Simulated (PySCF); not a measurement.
Gas-phase reaction: C₃H₄ (allene) + 3 CH₄ ⇌ 2 C₃H₈

Method: PySCF energies plus ideal-gas RRHO corrections (1 bar). The comparison is the NASA 1993 polynomial table, which mixes measured and estimated data. † marks an energy on the PBE0/def2-TZVP geometry and frequencies; other levels use their own. CCSD(T) freezes the core. 6-31G* has spherical d functions here. All species are closed-shell singlets. B3LYP is the form with VWN-RPA correlation. CCSD(T) isn't extrapolated to the basis-set limit; its ΔH°(298 K) is -196.7 kJ in def2-SVP and -178.0 kJ in def2-TZVPP. The harmonic model lacks anharmonicity and excited electronic states, which grow with temperature; levels with a mode under 35 cm⁻¹ are left out. Internal rotation in C₃H₈ is treated as a harmonic vibration of one conformer, which makes the entropy rough.

```tsv
level	ΔH°(298 K), kJ	minus table	ΔG°(1200 K), kJ
table	-176.5	-	138.5
B3LYP/6-31G*	-169.3	7.2	148.3
B3LYP/def2-TZVP†	-134.7	41.8	183.0
CCSD(T)/def2-TZVPP†	-178.0	-1.5	139.7
HF/6-31G*	-178.0	-1.5	143.0
HF/def2-TZVP†	-148.5	28.0	169.2
r2SCAN/def2-TZVP†	-171.9	4.6	145.7
LDA/def2-TZVP†	-239.3	-62.8	78.4
ωB97M-V/def2-TZVP†	-179.9	-3.4	137.8
ωB97X-V/def2-TZVP†	-199.2	-22.7	118.5
```
